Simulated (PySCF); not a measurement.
Gas-phase reaction: 2 GaF3 + 6 H → Ga2H6 + 3 F2

Method: PySCF energies plus ideal-gas RRHO corrections (1 bar). † marks an energy on the PBE0/def2-TZVP geometry and frequencies; other levels use their own. MP2 and CCSD(T) freeze the core. 6-31G* has spherical d functions here. Open shells (unrestricted): H (multiplicity 2); the rest are closed-shell singlets. B3LYP is the form with VWN-RPA correlation. Ga: all electrons, no relativistic terms. Ga2H6: computed as isolated molecules; such fragments, hydroxides, amides, oligomers or adducts are transient or little studied in the gas. MP2 isn't extrapolated to the basis-set limit. CCSD(T) isn't extrapolated to the basis-set limit.

```csv
level,"ΔH°(298 K), kJ"
B3LYP/6-31G*,?
CCSD(T)/def2-SVP†,690
CCSD(T)/def2-TZVPP†,643
HF/6-31G*,1084
MP2/def2-TZVPP†,?
PBE/def2-SVP,564
PBE/def2-TZVP†,571
PBE0/def2-SVP†,?
PBE0/def2-TZVP,641
ωB97M-V/def2-TZVP†,?
```

Question: What belongs in the gaps?

Answer: 
- B3LYP/6-31G*, ΔH°(298 K), kJ: 551
- MP2/def2-TZVPP†, ΔH°(298 K), kJ: 831
- PBE0/def2-SVP†, ΔH°(298 K), kJ: 635
- ωB97M-V/def2-TZVP†, ΔH°(298 K), kJ: 620
